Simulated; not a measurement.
AlF, charge -1, doublet, at a GFN2-xTB geometry (such geometries of metal compounds can be far from the true shape) (a state made from the parent by changing its charge; the spin is typed, not shown lowest) (a gas-phase anion, which may not be bound at this level). Base run: the program with PBE/cc-pVTZ.

The input:
Input for the program:
```yaml
crystal:
  periodic: [false, false, false]
  atoms:
    - {symbol: Al, position_ang: [-0.00000000, -0.00000000, -0.78722816]}
    - {symbol: F, position_ang: [0.00000000, 0.00000000, 1.13710734]}
basis:
  gaussian:
    orbitals: cc-pVTZ
hamiltonian:
  xc: pbe
total_charge: -1
magnetization: {spin_polarized: true, initial_magnetization: 1}
```

The bond that is stretched is that between atoms 2 and 1. A test that says stable can miss a lower solution.

The base run was repeated with changes; each row names its change, and settings that it needs were set with it.

```
change                                                           ΔE vs base (kcal/mol)  <S^2>       stability test says
---------------------------------------------------------------  ---------------------  -----  ------------------------
base                                                                             0.000  0.756                   minimum
spin_polarized = on; lower_state_search = off                                    0.000  0.756  undecided (no full test)
spin_polarized = on; lower_state_search = standard                               0.000  0.756                   minimum
bond × 1.25                                                                      24.17  0.756                   minimum
spin_polarized = on; lower_state_search = off; bond × 1.25                       24.17  0.756  undecided (no full test)
spin_polarized = on; lower_state_search = standard; bond × 1.25                  24.17  0.756                   minimum
bond × 1.5                                                                       44.67  0.756                   minimum
spin_polarized = on; lower_state_search = off; bond × 1.5                        44.67  0.756  undecided (no full test)
spin_polarized = on; lower_state_search = standard; bond × 1.5                   44.67  0.756                   minimum
bond × 1.8                                                                       59.77  0.763                   minimum
spin_polarized = on; lower_state_search = off; bond × 1.8                        59.77  0.763  undecided (no full test)
spin_polarized = on; lower_state_search = standard; bond × 1.8                   59.77  0.763                   minimum
bond × 2.2                                                                        69.6  0.870                   minimum
spin_polarized = on; lower_state_search = off; bond × 2.2                         69.6  0.870  undecided (no full test)
spin_polarized = on; lower_state_search = standard; bond × 2.2                    69.6  0.870                   minimum
bond × 3.0                                                                        74.2  1.068                   minimum
spin_polarized = on; lower_state_search = off; bond × 3.0                         74.3  1.060  undecided (no full test)
spin_polarized = on; lower_state_search = standard; bond × 3.0                    74.2  1.068                   minimum
```

A gas-phase anion may not be bound at this level; its values then depend on the basis.

On stretching, the SCF can end on different states; <S^2> shows the spin contamination of each.
